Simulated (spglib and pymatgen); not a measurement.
Y₂(Ga₃Ru)₃: orthorhombic, a = 12.7355 Å, b = 7.5264 Å, c = 9.6839 Å, α = 90.00°, β = 90.00°, γ = 90.00°.

Q: Give the spacings of the planes (032) and (323) and the angle between them.

A: d(032) = 2.228 Å, d(323) = 2.122 Å, angle between normals 36.6°; both lie in the zone [5 6 -9].

Q: Give the spacings of the planes (0 1 -1) and (3 -1 -1) and the angle between them.

A: d(0 1 -1) = 5.943 Å, d(3 -1 -1) = 3.454 Å, angle between normals 98.2°; both lie in the zone [-2 -3 -3].

Q: Give the spacings of the planes (1 -1 1) and (233) and the angle between them.

A: d(1 -1 1) = 5.385 Å, d(233) = 1.891 Å, angle between normals 95.0°; both lie in the zone [-6 -1 5].

Coordinates from mp-1207878 of the Materials Project (computed, not measured). Worked out with spglib and pymatgen to 0.01 Å.
